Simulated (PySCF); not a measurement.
Method: PBE-D3(BJ)/def2-TZVP // B3LYP-D3(BJ)/def2-TZVP (PySCF 2.14.0). Gas-phase values, no solvent. 

Reference species (SMILES): `[H]/B=C/C` (neutral, multiplicity 1).

```yaml
HOMO: -5.20 eV
dipole_moment: 0.11 D
```

Changed species: `C=BC`.

What does the change do to the HOMO and dipole moment?

the HOMO increases by 0.12 eV, to -5.08 eV; the dipole moment rises by 1.56 D, to 1.67 D.
